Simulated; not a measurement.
Band structure of the (001) slab of MnAs (cut from a parent of space group no. 194; 8 atoms in the cell).

```xyz
8
Lattice="3.5262 0.0000 0.0000 -1.7631 3.0538 0.0000 0.0000 0.0000 26.4498" Properties=species:S:1:pos:R:3 pbc="T T T"
Mn     0.0000     2.0358    18.4498
Mn     1.7631     1.0179    12.4785
Mn     1.7631     1.0179    15.4641
Mn     0.0000     2.0358     9.4928
As     0.0000     0.0000    16.9569
As     0.0000     0.0000    10.9857
As     0.0000     2.0358    13.9713
As     1.7631     1.0179     8.0000
```
Moments meant for the start (each program seeds them in its own way; μB, in the order of the atoms Mn Mn Mn Mn As As As As): 4.0 4.0 4.0 4.0 0.0 0.0 0.0 0.0.

Level of theory: PBE (plane waves, PAW).

Settings: basis.ecutwfc = 420 eV; kpoints.mp_grid.grid = 6 6 1; hamiltonian.xc = pbe; hamiltonian.pseudopotentials = {kind: paw} (the program's default PAW files); magnetization.spin_polarized = true; scf.occupations.method = cold; scf.occupations.width = 0.272 eV; kpoints.band_path.path = [[0.0, 0.0, 0.0], [0.5, 0.0, 0.0], [0.33333333, 0.33333333, 0.0], [0.0, 0.0, 0.0]]; kpoints.band_path.npoints = 16.

The starting cell was generated: these elements placed on a structure prototype, without a prior relaxation; it need not be a known phase or ordering of this composition. The slab is cut from that crystal, and its faces are unrelaxed. Its lattice was rescaled in the plane by a random factor within 2.5 % of one. The magnetic order is the one reached from the typed start; others were not searched systematically. The two faces of this cut differ, and no dipole correction was used.

These are the values that this program gave, and no reference: magnetic slabs can end in a higher state.

Levels in eV from the Fermi level, bands 63 to 70 of the first spin channel:
```csv
point,63,64,65,66,67,68,69,70
Γ,-1.07,-0.28,0.63,1.51,1.51,2.26,2.26,2.97
M,-1.59,-1.53,-1.26,-0.94,0.08,0.30,0.50,1.41
K,-1.51,-1.51,-1.25,-1.07,-0.70,-0.42,0.49,0.72
```

Bands cross the Fermi level along this path, so the cell is metallic at this level.

The net moment of the cell came out as 12.67 μB.

Keys are those of the program.
